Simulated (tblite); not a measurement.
Br$_{3}$Si, charge +1, singlet, at a GFN2-xTB geometry (a state made from the parent by changing its charge); GFN1-xTB with ALPB(water) run with tblite.

Here is a job for tblite.
```
$ tblite run mol.xyz --method gfn1 --charge 1 --spin 0 --alpb water --json tblite.json --no-restart

# file mol.xyz
4

Br     2.01702864    -0.73388577     0.00999544
Si     0.00017420     0.00030098    -0.01683705
Br    -1.64382265    -1.37963243    -0.03942368
Br    -0.37327567     2.11339781     0.03616306
```

What the program printed (banner, timings and long lists left out):

```
xTB calculator
 | screened Coulomb repulsion
 | Coulomb electrostatics
 |  * isotropic Klopman-Ohno-Mataga-Nishimoto electrostatics
 |  * onsite third-order electrostatics
 | DFT-D3(BJ) dispersion correction
 | Interactions (3)
 | [1] alpb/gbsa reaction field model
 | [2] cds contribution to solvation
 | [3] empirical free energy shift and standard state/solvent correction

halogen bonding energy    0.0000000000000E+00 Eh
repulsion energy          8.5173914101917E-02 Eh
dispersion energy        -2.4688969524992E-03 Eh
interaction energy       -3.3299460140771E-03 Eh
number of electrons       2.4000000000000E+01 e
integral cutoff           2.8146159136829E+01 bohr

------------------------------------------------------------
  cycle        total energy    energy error   density error
------------------------------------------------------------
      1     -13.06690612069  -1.3146281E+01   5.0669288E-01
      2     -13.02236053739   4.4545583E-02   3.8306253E-01
      3     -13.06432942517  -4.1968888E-02   2.7402104E-01
      4     -13.22530922698  -1.6097980E-01   2.4957139E-02
      5     -13.22588441283  -5.7518585E-04   1.4902099E-02
      6     -13.22628617976  -4.0176693E-04   3.4178675E-03
      7     -13.22631853643  -3.2356677E-05   8.9186249E-04
      8     -13.22632068769  -2.1512576E-06   1.4696756E-04
      9     -13.22632073669  -4.8997110E-08   1.4578742E-05
------------------------------------------------------------

electronic energy        -1.3305695807825E+01 Eh
total energy             -1.3226320736689E+01 Eh

Post processing:
 | Mayer-Wiberg bond orders

[Info] JSON dump of results written to 'tblite.json'
```
